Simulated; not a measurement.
Cartesian coordinates (Å):
```xyz
6

O      2.1550    -0.3181     0.5626
C      1.0898    -0.0628     0.1756
C     -0.1106     0.2380    -0.2793
O     -1.1779    -0.6279    -0.0602
H     -0.2300     1.1048    -0.9162
H     -1.7368    -0.2620     0.6364
```
Charge 0, multiplicity 1.

All values below come from frozen-core CCSD(T)/cc-pVTZ // B3LYP-D3(BJ)/def2-TZVP run with an electronic-structure code.

The HF energy is -226.64756 Ha. The MP2 correlation energy is -0.77172 Ha.

Question: Estimate the CCSD correlation energy, the (T) correction, the total energy and the T1 diagnostic.

Answer: 
```yaml
CCSD correlation energy: -0.77886 Ha
"(T) correction": -0.03533 Ha
CCSD(T) total energy: -227.46175 Ha
T1 diagnostic: 0.016
```
